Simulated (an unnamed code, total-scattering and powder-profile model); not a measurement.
# AgS₃Br: reading the sample from its peak shapes and positions

Space group Cmmm (no. 65), a = 4.7864 Å, b = 9.1765 Å, c = 5.2729 Å.

```
site  atom    x    y    z
  2a    Ag    0    0    0
  2c    Br  1/2    0  1/2
  4e     S  3/4  1/4    0
  2d     S    0    0  1/2
```

A made-up structure: cell and coordinates come from a r2SCAN relaxation of a made-up starting structure.

Simulated profile: kinematic lines, pseudo-Voigt shape with a Gaussian part from the instrument and a Lorentzian part 0.9λ/(D cos θ) + 4ε tan θ from the sample; no absorption or asymmetry.

Set-up: Cu Kα1+Kα2 X-rays, λ = 1.5406 Å (Kα1); 10° to 70° in steps of 0.01°; instrument width H² = U tan²θ + V tan θ + W with U = 0.0217, V = -0.00334, W = 0.0104 deg²; strongest peak 100000 counts, Poisson noise, background 2 % of it at low angle.

Reference scan (large, strain-free, randomly oriented crystallites), peaks as picked:

```csv
2θ (°),height,FWHM (°)
16.812,15.6,0.113
19.343,63.3,0.118
20.931,17.2,0.120
25.731,12.0,0.133
26.960,100.0,0.135
33.985,40.1,0.154
34.781,3.5,0.153
37.555,8.6,0.165
38.864,31.1,0.167
39.245,24.6,0.253
39.361,24.0,0.053
40.240,4.2,0.169
41.407,2.1,0.178
42.575,36.5,0.178
42.962,1.7,0.146
46.078,2.6,0.195
49.409,1.9,0.204
51.533,5.9,0.200
52.861,16.6,0.144
52.991,8.6,0.031
53.420,0.7,0.142
55.549,29.3,0.152
55.688,14.1,0.033
56.414,8.3,0.084
```

Second sample, same set-up:

```tsv
2θ (°)	height	FWHM (°)
16.811	17.1	0.131
19.343	67.3	0.140
20.930	18.0	0.144
25.731	12.3	0.157
26.962	100.0	0.164
33.990	38.2	0.191
34.791	3.6	0.175
37.563	8.1	0.202
38.873	29.0	0.220
39.329	26.2	0.259
40.249	4.0	0.202
41.411	2.0	0.215
42.589	32.1	0.227
46.071	2.2	0.242
49.417	1.6	0.251
51.541	4.7	0.264
52.869	13.1	0.274
55.560	23.8	0.300
56.617	9.2	0.406
58.361	0.9	0.488
60.496	1.3	0.289
61.512	4.4	0.319
64.084	3.7	0.333
66.642	3.1	0.354
```

Picked widths are read at half the prominence, so those of peaks with close neighbours or at the end of the range are artefacts.

With this source every line has a Kα2 partner of half the height 0.285° tan θ higher; where the pair is resolved both are picked and the widths read narrow. Widths of the Kα1 components of isolated lines, as a doublet fit would give them without noise (reference, second sample): 001 0.102° and 0.121°, 020 0.102° and 0.124°, 110 0.103° and 0.127°, 021 0.104° and 0.134°, 111 0.104° and 0.136°, 002 0.107° and 0.148°, 130 0.107° and 0.150°, 200 0.108° and 0.155°, 112 0.110° and 0.161°, 201 0.111° and 0.164°, 220 0.111° and 0.166°, 221 0.114° and 0.174°.

**Question.** What is different about the second sample, and by how much?

The peaks are wider. Take the Kα1 widths H, against H₀ of the reference:

| hkl | 2θ (°) | H (°) | H₀ (°) | β cos θ (10⁻³) | 4 sin θ |
| --- | --- | --- | --- | --- | --- |
| 001 | 16.80 | 0.121 | 0.102 | 0.599 | 0.584 |
| 020 | 19.33 | 0.124 | 0.102 | 0.687 | 0.672 |
| 110 | 20.92 | 0.127 | 0.103 | 0.743 | 0.726 |
| 021 | 25.72 | 0.134 | 0.104 | 0.912 | 0.890 |
| 111 | 26.95 | 0.136 | 0.104 | 0.956 | 0.932 |
| 002 | 33.98 | 0.148 | 0.107 | 1.197 | 1.169 |
| 130 | 34.78 | 0.150 | 0.107 | 1.225 | 1.195 |
| 200 | 37.55 | 0.155 | 0.108 | 1.319 | 1.287 |
| 112 | 40.24 | 0.161 | 0.110 | 1.411 | 1.376 |
| 201 | 41.40 | 0.164 | 0.111 | 1.450 | 1.414 |
| 220 | 42.57 | 0.166 | 0.111 | 1.488 | 1.452 |
| 221 | 46.07 | 0.174 | 0.114 | 1.603 | 1.565 |

With β = H − H₀²/H in radians, a Williamson–Hall line β cos θ = 0.9λ/D + 4ε sin θ has intercept 0.004×10⁻³ and slope 1.021×10⁻³, so no size broadening shows and ε ≈ 0.0010.

The simulation used microstrain 0.001.

Measured cost: 89 s on 4 threads of Arm Neoverse V1, shared host (unnamed code, cell relaxation, r2SCAN, AgS3Br, 5 atoms, k-mesh 6×6×6, cutoff 500 eV).

[Logs are printed without paths, hosts, clocks, repeated set-up lines and the standing remarks that a program may print on its own settings, such as how far it seeks lower states.]

[A formula made up here can match a known compound.]
